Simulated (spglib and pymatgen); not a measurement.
## TbCoB₄: one structure

Space group Pbam (No. 55); a = 5.9003 Å, b = 11.4291 Å, c = 3.4128 Å, α = β = γ = 90.00°

```csv
atom,site,symmetry,x,y,z
Tb,4h,..m,0.1267,0.1503,0.5000
Co,4h,..m,0.1332,0.4116,0.5000
B,4g,..m,0.3882,0.0460,0.0000
B,4g,..m,0.3601,0.4671,0.0000
B,4g,..m,0.4780,0.1896,0.0000
B,4g,..m,0.2820,0.3162,0.0000
```

### Question
Compute the powder pattern for Fe Kα radiation (λ = 1.93735 Å).

### Answer
Simulated powder pattern, Fe Kα, λ = 1.93735 Å (kinematic, ideal powder, no thermal factors, no anomalous dispersion; the 30 strongest lines at most, above 1 %, up to 2θ = 90°):

```json
[
 {"2θ (°)": "21.29", "d (Å)": "5.243", "I/Imax (%)": "9.5", "hkl": "(110)"},
 {"2θ (°)": "27.30", "d (Å)": "4.105", "I/Imax (%)": "32", "hkl": "(120)"},
 {"2θ (°)": "32.98", "d (Å)": "3.413", "I/Imax (%)": "100", "hkl": "(001)"},
 {"2θ (°)": "35.24", "d (Å)": "3.201", "I/Imax (%)": "45", "hkl": "(130)"},
 {"2θ (°)": "39.59", "d (Å)": "2.860", "I/Imax (%)": "7.9", "hkl": "(111)"},
 {"2θ (°)": "39.63", "d (Å)": "2.857", "I/Imax (%)": "45", "hkl": "(040)"},
 {"2θ (°)": "39.65", "d (Å)": "2.857", "I/Imax (%)": "84", "hkl": "(210)"},
 {"2θ (°)": "43.32", "d (Å)": "2.624", "I/Imax (%)": "29", "hkl": "(121)"},
 {"2θ (°)": "44.26", "d (Å)": "2.572", "I/Imax (%)": "26", "hkl": "(140)"},
 {"2θ (°)": "49.03", "d (Å)": "2.335", "I/Imax (%)": "47", "hkl": "(131)"},
 {"2θ (°)": "49.07", "d (Å)": "2.333", "I/Imax (%)": "21", "hkl": "(230)"},
 {"2θ (°)": "52.48", "d (Å)": "2.191", "I/Imax (%)": "50", "hkl": "(041)"},
 {"2θ (°)": "52.49", "d (Å)": "2.190", "I/Imax (%)": "96", "hkl": "(211)"},
 {"2θ (°)": "56.28", "d (Å)": "2.054", "I/Imax (%)": "33", "hkl": "(141)"},
 {"2θ (°)": "60.40", "d (Å)": "1.926", "I/Imax (%)": "30", "hkl": "(231)"},
 {"2θ (°)": "64.84", "d (Å)": "1.807", "I/Imax (%)": "20", "hkl": "(250)"},
 {"2θ (°)": "67.32", "d (Å)": "1.748", "I/Imax (%)": "10", "hkl": "(330)"},
 {"2θ (°)": "69.18", "d (Å)": "1.706", "I/Imax (%)": "23", "hkl": "(002)"},
 {"2θ (°)": "74.69", "d (Å)": "1.597", "I/Imax (%)": "20", "hkl": "(251)"},
 {"2θ (°)": "75.99", "d (Å)": "1.574", "I/Imax (%)": "12", "hkl": "(170)"},
 {"2θ (°)": "77.03", "d (Å)": "1.556", "I/Imax (%)": "11", "hkl": "(331)"},
 {"2θ (°)": "80.08", "d (Å)": "1.506", "I/Imax (%)": "10", "hkl": "(132)"},
 {"2θ (°)": "82.10", "d (Å)": "1.475", "I/Imax (%)": "12", "hkl": "(400)"},
 {"2θ (°)": "82.78", "d (Å)": "1.465", "I/Imax (%)": "12", "hkl": "(042)"},
 {"2θ (°)": "82.79", "d (Å)": "1.465", "I/Imax (%)": "23", "hkl": "(212)"},
 {"2θ (°)": "82.89", "d (Å)": "1.464", "I/Imax (%)": "7.4", "hkl": "(341)"},
 {"2θ (°)": "85.35", "d (Å)": "1.429", "I/Imax (%)": "15", "hkl": "(171)"},
 {"2θ (°)": "85.89", "d (Å)": "1.422", "I/Imax (%)": "8.4", "hkl": "(142)"},
 {"2θ (°)": "88.47", "d (Å)": "1.389", "I/Imax (%)": "9.3", "hkl": "(180)"},
 {"2θ (°)": "89.39", "d (Å)": "1.377", "I/Imax (%)": "8.2", "hkl": "(232)"}
]
```

Structure: Materials Project mp-1208336, relaxed with DFT. Analysis: spglib and pymatgen, 0.01 Å.
